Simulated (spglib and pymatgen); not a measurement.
## CoCl$_{2}$ structure problem

Space group P-3m1 (No. 164); a = b = 3.5406 Å, c = 16.4380 Å, α = β = 90.00°, γ = 120.00°

```
atom  site  symmetry       x       y       z
----  ----  --------  ------  ------  ------
Co      1a      -3m.  0.0000  0.0000  0.0000
Cl      2d       3m.  0.3333  0.6667  0.0804
```

**Question.** With the formal charges Co +2, Cl -1, give the electrostatic site potentials and the Ewald energy per formula unit.

**Answer.** Ewald energy -26.56 eV per CoCl2 (-2563 kJ/mol). Potentials: Co (1a) -12.58 V, Cl (2d) 13.99 V (zero of potential: the cell average). This is the point-charge term alone, without repulsion, polarisation or covalency.

The structure is the DFT-relaxed one (GGA, GGA+U or r2SCAN) of Materials Project entry mp-1120788. (spglib and pymatgen; tolerance 0.01 Å.)
